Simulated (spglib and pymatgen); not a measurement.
## Dy(TiGa2)2 structure problem

```yaml
crystal:
  lattice:
    - [-3.36037, 3.36037, 2.71209]
    - [3.36037, -3.36037, 2.71209]
    - [3.36037, 3.36037, -2.71209]
  atoms:
    - { symbol: Dy, position: [0.00000, 0.00000, 0.00000] }
    - { symbol: Ti, position: [0.75000, 0.25000, 0.50000] }
    - { symbol: Ti, position: [0.25000, 0.75000, 0.50000] }
    - { symbol: Ga, position: [0.30301, 0.30301, 0.60602] }
    - { symbol: Ga, position: [0.69699, 0.69699, 0.39398] }
    - { symbol: Ga, position: [0.30301, 0.69699, 0.00000] }
    - { symbol: Ga, position: [0.69699, 0.30301, 0.00000] }
```

### Question
Give the reciprocal lattice vectors (with 2π) and the volume of the Brillouin zone.

### Answer
rows in 1/Å:
```
0.0000  0.9349  1.1584
0.9349  0.0000  1.1584
0.9349  0.9349  0.0000
```

Zone volume 2.025 Å⁻³.

### Question
How many irreducible k-points remain of a Γ-centred 8×8×8 mesh, with time reversal?

### Answer
59 of 512.

The structure is the DFT-relaxed one (GGA, GGA+U or r2SCAN) of Materials Project entry mp-1025364. By spglib and pymatgen, symprec 0.01 Å.
